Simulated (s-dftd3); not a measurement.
C2H10Ge2Si2 (SMILES C#C[SiH2][SiH2][GeH2][GeH3]), singlet, geometry from GFN2-xTB; D3(zero) for tpss (s-dftd3).

Here is a job for s-dftd3.
```
$ s-dftd3 mol.xyz --zero tpss --json dftd3.json --noedisp --grad

# file mol.xyz
16

C      4.91004669     1.82373781     0.44081575
C      3.82874442     1.35558418     0.68150187
Si     2.16518053     0.62401515     1.02144133
Si     1.38616395    -0.47907934    -0.87188858
Ge    -0.85568935    -1.14636327    -0.56825124
Ge    -2.40640449     0.45535251     0.27231692
H      5.85666207     2.23607648     0.23622839
H      2.33346635    -0.26185617     2.18434313
H      1.29374619     1.73961999     1.42587646
H      2.16752694    -1.67676516    -1.20626280
H      1.43112048     0.36908138    -2.07131784
H     -1.49864988    -1.74981515    -1.80250364
H     -0.96291931    -2.32869351     0.37835427
H     -3.82813056    -0.00356069     0.42366453
H     -2.51177323     1.70261222    -0.56168117
H     -2.04561555     0.98061138     1.63555322
```

The log (banner, timings and long lists left out):

```
-----------------------------------
 s i m p l e   D F T - D 3  v1.4.0
-----------------------------------

Zero (Chai-Head-Gordon) damping: tpss-D3(0)
--------------------
  s6         1.0000
  s8         1.1050
  s9         0.0000
 rs6         1.1660
 rs8         1.0000
 alp        14.0000
--------------------

Dispersion energy:      -8.1679636225017E-03 Eh

Gradient norm:           7.3913386303207E-04 Eh/a0
--------------------------------------------------
     #    Z           dE/dx      dE/dy      dE/dz
--------------------------------------------------
     1    6 C     1.154E-04  6.383E-05  2.400E-05
     2    6 C    -3.281E-05 -5.712E-06  7.456E-05
     3   14 Si    1.259E-04 -8.721E-05 -1.804E-04
     4   14 Si   -4.958E-05  6.279E-05  1.739E-04
     5   32 Ge    2.244E-04  9.450E-05 -5.567E-05
     6   32 Ge   -5.334E-05 -2.411E-04 -1.338E-04
     7    1 H    -4.676E-05 -1.774E-05  1.831E-05
     8    1 H     5.207E-05  1.184E-04 -1.991E-05
     9    1 H     2.436E-04 -2.567E-05  5.863E-05
    10    1 H    -1.097E-04  7.865E-05 -5.078E-05
    11    1 H    -2.142E-05 -1.616E-04  3.070E-05
    12    1 H    -3.608E-05 -1.372E-05  1.287E-04
    13    1 H    -1.092E-04  4.513E-05 -1.220E-04
    14    1 H     4.476E-05  1.232E-04  2.787E-05
    15    1 H    -1.120E-04 -4.798E-05  1.140E-04
    16    1 H    -2.353E-04  1.423E-05 -8.813E-05
--------------------------------------------------

Virial:
--------------------------------------------------
      component           x          y          z
--------------------------------------------------
          x       2.318E-03  6.884E-04  7.668E-04
          y       6.884E-04 -1.228E-03  6.857E-04
          z       7.668E-04  6.857E-04 -1.345E-03
--------------------------------------------------

[Info] JSON dump of results written to 'dftd3.json'
```
